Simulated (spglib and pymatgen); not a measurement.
**Co2Mo4C: one structure**

The cell below is in an arbitrary setting: basis, origin, orientation and order of atoms are not standard.

```yaml
crystal:
  lattice:
    - [-7.25952, -0.71765, -3.25825]
    - [-4.33904, 6.52351, -1.56470]
    - [4.53218, -18.02500, -6.12776]
  atoms:
    - { symbol: C, position: [0.72381, 0.43113, 0.83806] }
    - { symbol: C, position: [0.22381, 0.93113, 0.83806] }
    - { symbol: C, position: [0.22381, 0.43113, 0.83806] }
    - { symbol: C, position: [0.72381, 0.93113, 0.33806] }
    - { symbol: Co, position: [0.89885, 0.25609, 0.54430] }
    - { symbol: Co, position: [0.22381, 0.93113, 0.54430] }
    - { symbol: Co, position: [0.22381, 0.93113, 0.13182] }
    - { symbol: Co, position: [0.54877, 0.60617, 0.13182] }
    - { symbol: Co, position: [0.89885, 0.58105, 0.45678] }
    - { symbol: Co, position: [0.54877, 0.28121, 0.21934] }
    - { symbol: Co, position: [0.22381, 0.60617, 0.13182] }
    - { symbol: Co, position: [0.22381, 0.25609, 0.54430] }
    - { symbol: Mo, position: [0.22381, 0.30667, 0.15083] }
    - { symbol: Mo, position: [0.59935, 0.55559, 0.77529] }
    - { symbol: Mo, position: [0.22381, 0.55559, 0.77529] }
    - { symbol: Mo, position: [0.22381, 0.93113, 0.33806] }
    - { symbol: Mo, position: [0.22381, 0.55559, 0.52529] }
    - { symbol: Mo, position: [0.59935, 0.55559, 0.52529] }
    - { symbol: Mo, position: [0.59935, 0.18005, 0.52529] }
    - { symbol: Mo, position: [0.22381, 0.30667, 0.90083] }
    - { symbol: Mo, position: [0.72381, 0.93113, 0.83806] }
    - { symbol: Mo, position: [0.22381, 0.43113, 0.33806] }
    - { symbol: Mo, position: [0.84827, 0.68221, 0.15083] }
    - { symbol: Mo, position: [0.72381, 0.43113, 0.33806] }
    - { symbol: Mo, position: [0.84827, 0.30667, 0.15083] }
    - { symbol: Mo, position: [0.84827, 0.68221, 0.90083] }
    - { symbol: Mo, position: [0.84827, 0.30667, 0.90083] }
    - { symbol: Mo, position: [0.59935, 0.18005, 0.77529] }
```

Find the space group, the conventional cell and the occupied Wyckoff positions.

Cubic, point group m-3m, Pearson symbol cF112; the primitive cell holds 28 atoms. Sites, in one of the equivalent choices of origin:

Space group Fd-3m, origin choice 1 (No. 227); a = b = c = 11.299 Å, α = β = γ = 90.00°

| atom | site | symmetry | x | y | z |
|---|---|---|---|---|---|
| Co | 32e | .3m | 0.4188 | 0.4188 | 0.4188 |
| Mo | 16d | .-3m | 0.6250 | 0.6250 | 0.6250 |
| Mo | 48f | 2.mm | 0.0000 | 0.0000 | 0.1878 |
| C | 16c | .-3m | 0.1250 | 0.1250 | 0.1250 |

Coordinates from mp-505574 of the Materials Project (computed, not measured). (spglib and pymatgen; tolerance 0.01 Å.)
